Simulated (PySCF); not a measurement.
Gas-phase reaction: Zn + 2 H + O2 ⇌ Zn(OH)2

Method: PySCF energies (xtb for GFN2) plus ideal-gas RRHO corrections (1 bar). † marks an energy on the PBE0/def2-TZVP geometry and frequencies; other levels use their own. CCSD(T) freezes the core. Open shells (unrestricted): H (multiplicity 2), O2 (multiplicity 3); the rest are closed-shell singlets. GFN2 has no spin-polarisation term. Zn: all electrons, no relativistic terms. Zn(OH)2: computed as isolated molecules; such fragments, hydroxides, amides, oligomers or adducts are transient or little studied in the gas. CCSD(T) isn't extrapolated to the basis-set limit. Warning, point group unlike the PBE0 one: Zn(OH)2 (GFN2-xTB).

```tsv
level	ΔH°(298 K), kJ
BLYP/def2-TZVP†	-856
CCSD(T)/def2-TZVPP†	-937
GFN2-xTB	-1181
PBE/def2-SVP	…
PBE0/def2-TZVP	…
LDA/def2-TZVP†	…
ωB97X-V/def2-TZVP†	-919
```

Question: Fill in the missing entries.

Answer: 
- PBE/def2-SVP, ΔH°(298 K), kJ: -845
- PBE0/def2-TZVP, ΔH°(298 K), kJ: -887
- LDA/def2-TZVP†, ΔH°(298 K), kJ: -1002
